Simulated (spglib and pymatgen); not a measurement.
**Ba8Sb4H2O in I4/mmm**

Space group I4/mmm (No. 139); a = 5.263 Å, b = 5.263 Å, c = 37.949 Å, α = 90.00°, β = 90.00°, γ = 90.00°

| atom | site | symmetry | x | y | z |
|---|---|---|---|---|---|
| Ba | 4c | mmm. | 0.0000 | 0.5000 | 0.0000 |
| Ba | 4e | 4mm | 0.0000 | 0.0000 | 0.0851 |
| Ba | 4d | -4m2 | 0.0000 | 0.5000 | 0.2500 |
| Ba | 4e | 4mm | 0.0000 | 0.0000 | 0.3407 |
| Sb | 4e | 4mm | 0.0000 | 0.0000 | 0.4329 |
| Sb | 4e | 4mm | 0.0000 | 0.0000 | 0.1802 |
| H | 4e | 4mm | 0.0000 | 0.0000 | 0.2714 |
| O | 2a | 4/mmm | 0.0000 | 0.0000 | 0.0000 |

Do the factor-group analysis of the Γ-point phonons.

Point group 4/mmm, 15 atoms in the primitive cell, 45 modes. Γ = 5A1g + B1g + 6Eg + 8A2u + B2u + 9Eu. Acoustic: A2u + Eu. IR active: 7A2u + 8Eu. Raman active: 5A1g + B1g + 6Eg. Silent: B2u. (Labels as in phonopy's character tables, standard setting.)

Can this crystal be polar, piezoelectric or chiral, and how many independent tensor components has it?


```
Item                                                                                    Value
------------------------  -------------------------------------------------------------------
Point group                                                                             4/mmm
Centre of inversion                                                                       yes
Chiral (Sohncke) group                                                                     no
Spontaneous polarisation                                                            forbidden
Dielectric tensor                                       2 independent; non-zero ε11, ε22, ε33
Piezoelectric tensor                                                                 all zero
Elastic tensor            6 independent; non-zero C11, C12, C13, C22, C23, C33, C44, C55, C66
```

(Cartesian frame: a along x, b in the xy plane; Voigt indices.)

Coordinates from mp-1104424 of the Materials Project (computed, not measured). Analysis: spglib and pymatgen, 0.01 Å.
